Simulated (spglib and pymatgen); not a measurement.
**Fe$_{3}$Ge structure problem**

```
Fe3Ge
1.0
    5.17495     0.00000     0.00000
   -2.58747     4.48164     0.00000
    0.00000     0.00000     4.22245
Fe Ge
6 2
Direct
  0.83904   0.67809   0.25000
  0.16096   0.32191   0.75000
  0.16096   0.83904   0.75000
  0.83904   0.16096   0.25000
  0.32191   0.16096   0.25000
  0.67809   0.83904   0.75000
  0.33333   0.66667   0.25000
  0.66667   0.33333   0.75000
```

Problem. Give the reciprocal lattice vectors (with 2π) and the volume of the Brillouin zone.

Solution. rows in 1/Å:
```
1.2142  0.7010  0.0000
0.0000  1.4020  0.0000
0.0000  0.0000  1.4880
```

Zone volume 2.533 Å⁻³.

Problem. Reduce the Γ-centred 10×10×10 Monkhorst–Pack mesh by symmetry and time reversal: how many points are left?

Solution. 84 of 1000.

Problem. Give a standard band path and its points in this reciprocal basis.

Solution. This is not unique; one that fits is the path of Hinuma et al. (seekpath, lattice type hP2): Γ–M, M–K, K–Γ, Γ–A, A–L, L–H, H–A, L–M, H–K.

```json
[
 {"point": "Γ", "k1": "0.0000", "k2": "0.0000", "k3": "0.0000"},
 {"point": "M", "k1": "0.5000", "k2": "0.0000", "k3": "0.0000"},
 {"point": "K", "k1": "0.3333", "k2": "0.3333", "k3": "0.0000"},
 {"point": "A", "k1": "0.0000", "k2": "0.0000", "k3": "0.5000"},
 {"point": "L", "k1": "0.5000", "k2": "0.0000", "k3": "0.5000"},
 {"point": "H", "k1": "0.3333", "k2": "0.3333", "k3": "0.5000"}
]
```

The structure is the DFT-relaxed one (GGA, GGA+U or r2SCAN) of Materials Project entry mp-21078. (spglib and pymatgen; tolerance 0.01 Å.)
